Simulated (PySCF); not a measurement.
Gas-phase reaction: H3SiCCH + 2 C3H6 (cyclic) → ethylsilane + 2 C3H4 (propyne)

Energies from PySCF, thermal terms from the rigid-rotor harmonic-oscillator model, ideal gas at 1 bar. † marks an energy on the PBE0/def2-TZVP geometry and frequencies; other levels use their own. MP2 freezes the core. 6-31G* has spherical d functions here. All species are closed-shell singlets. B3LYP is the form with VWN-RPA correlation. MP2 isn't extrapolated to the basis-set limit.

| level | ΔH°(298 K), kJ |
|---|---|
| B3LYP/6-31G* | 0 |
| B3LYP/def2-TZVP† | -16 |
| HF/6-31G* | -5 |
| HF/def2-TZVP† | ___ |
| M06-2X/def2-TZVP† | ___ |
| MP2/def2-SVP† | ___ |
| PBE/def2-SVP | ___ |
| PBE/def2-TZVP† | 9 |
| PBE0/def2-SVP† | 30 |
| PBE0/def2-TZVP | 21 |

Problem. Some entries are withheld; supply them.

Solution. 
- HF/def2-TZVP†, ΔH°(298 K), kJ: -19
- M06-2X/def2-TZVP†, ΔH°(298 K), kJ: 15
- MP2/def2-SVP†, ΔH°(298 K), kJ: 8
- PBE/def2-SVP, ΔH°(298 K), kJ: 18
